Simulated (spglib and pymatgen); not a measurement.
**Sn4TeSe3 structure problem**

An unreduced description of a crystal follows.

```yaml
crystal:
  lattice:
    - [-6.31975, 0.57115, -0.38812]
    - [0.97833, 11.92979, 0.40724]
    - [3.04336, -0.14787, -2.97950]
  atoms:
    - { symbol: Se, position: [0.77750, 0.04340, 0.32510] }
    - { symbol: Se, position: [0.27610, 0.24430, 0.32370] }
    - { symbol: Se, position: [0.26960, 0.54110, 0.81720] }
    - { symbol: Sn, position: [0.88940, 0.27000, 0.43700] }
    - { symbol: Sn, position: [0.39160, 0.01620, 0.43920] }
    - { symbol: Sn, position: [0.65260, 0.50550, 0.70020] }
    - { symbol: Sn, position: [0.18760, 0.77220, 0.73520] }
    - { symbol: Te, position: [0.75550, 0.74970, 0.80310] }
```

Problem. What is the symmetry of this crystal? Give space group, standard cell and sites.

Solution. Monoclinic, point group m, Pearson symbol mP8; the primitive cell holds 8 atoms. Sites, in one of the equivalent choices of origin:

Space group Pm (No. 6); a = 4.7175 Å, b = 4.2616 Å, c = 11.9768 Å, α = γ = 90.00°, β = 90.48°

```tsv
atom	site	symmetry	x	y	z
Sn	1b	m	0.5874	0.5000	0.3794
Sn	1b	m	0.8856	0.5000	0.8772
Sn	1a	m	0.3834	0.0000	0.6234
Sn	1a	m	0.1224	0.0000	0.1127
Te	1a	m	0.0195	0.0000	0.3569
Se	1b	m	0.5054	0.5000	0.1483
Se	1b	m	0.9975	0.5000	0.6506
Se	1a	m	0.4989	0.0000	0.8515
```

Coordinates from mp-1219000 of the Materials Project (computed, not measured). Worked out with spglib and pymatgen to 0.01 Å.
